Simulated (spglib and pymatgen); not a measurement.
## Lu₂C₃ structure problem

```cif
data_C24Lu16
_chemical_formula_sum 'Lu16 C24'
_space_group_name_H-M_alt 'I-43d'
_space_group_IT_number 220
_space_group_name_Hall 'I -4bd 2c 3'
_cell_length_a 8.01145
_cell_length_b 8.01145
_cell_length_c 8.01145
_cell_angle_alpha 90.000
_cell_angle_beta 90.000
_cell_angle_gamma 90.000
loop_
_atom_site_label
_atom_site_type_symbol
_atom_site_symmetry_multiplicity
_atom_site_Wyckoff_symbol
_atom_site_fract_x
_atom_site_fract_y
_atom_site_fract_z
_atom_site_occupancy
Lu1 Lu 16 c 0.19986 0.19986 0.19986 1
C1 C 24 d 0.04102 0.50000 0.25000 1
```

With the formal charges Lu +3, C -2, give the electrostatic site potentials and the Ewald energy per formula unit.

Ewald energy -128.24 eV per Lu2C3 (-12374 kJ/mol). Potentials: Lu (16c) -29.13 V, C (24d) 13.62 V (zero of potential: the cell average). This is the point-charge term alone, without repulsion, polarisation or covalency.

The structure is the DFT-relaxed one (GGA, GGA+U or r2SCAN) of Materials Project entry mp-15319. Analysis: spglib and pymatgen, 0.01 Å.
